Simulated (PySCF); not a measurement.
Gas-phase reaction: 4 CH2CHF + 5 H ⇌ 2 CHF2 + 3 C2H5

Computed with PySCF (xtb for GFN2) and rigid-rotor harmonic-oscillator thermochemistry at 1 bar. S°(298 K) at PBE0/def2-TZVP differs from the NASA 1993 table for C2H5 (+9 J/mol/K); whether the harmonic model or the table's entry is off was not settled. † marks an energy on the PBE0/def2-TZVP geometry and frequencies; other levels use their own. MP2 and CCSD(T) freeze the core. 6-31G* has spherical d functions here. Open shells (unrestricted): H (multiplicity 2), CHF2 (multiplicity 2), C2H5 (multiplicity 2); the rest are closed-shell singlets. GFN2 has no spin-polarisation term. B3LYP is the form with VWN-RPA correlation. CHF2: computed as isolated molecules; such fragments, hydroxides, amides, oligomers or adducts are transient or little studied in the gas. MP2 isn't extrapolated to the basis-set limit; its ΔH°(298 K) is -581.4 kJ in def2-SVP and -585.4 kJ in def2-TZVPP. CCSD(T) isn't extrapolated to the basis-set limit; its ΔH°(298 K) is -636.9 kJ in def2-SVP and -651.7 kJ in def2-TZVPP. The harmonic model lacks anharmonicity and excited electronic states, which grow with temperature; levels with a mode under 35 cm⁻¹ are left out. Internal rotation in C2H5 is treated as a harmonic vibration of one conformer, which makes the entropy rough.

| level | ΔE electronic, kJ | ΔH°(298 K), kJ | ΔS°(298 K), J/K | ΔG°(2500 K), kJ |
|---|---|---|---|---|
| B3LYP/6-31G* | -801 | -712 | -304 | 178 |
| B3LYP/def2-TZVP† | -775 | -686 | -302 | 196 |
| CCSD(T)/def2-SVP† | -726 | -637 | -302 | 245 |
| GFN2-xTB | -730 | -642 | -293 | 218 |
| HF/6-31G* | -783 | -690 | -308 | 207 |
| M06-2X/def2-TZVP† | -733 | -645 | -302 | 237 |
| MP2/def2-SVP† | -670 | -581 | -302 | 301 |
| MP2/def2-TZVPP† | -674 | -585 | -302 | 297 |
| PBE/def2-TZVP† | -722 | -634 | -302 | 249 |
| PBE0/def2-SVP† | -782 | -694 | -302 | 189 |
| LDA/def2-TZVP† | -769 | -680 | -302 | 202 |
ΔH° is lowest at B3LYP/6-31G* and highest at MP2/def2-SVP†. No reference value is set beside these.
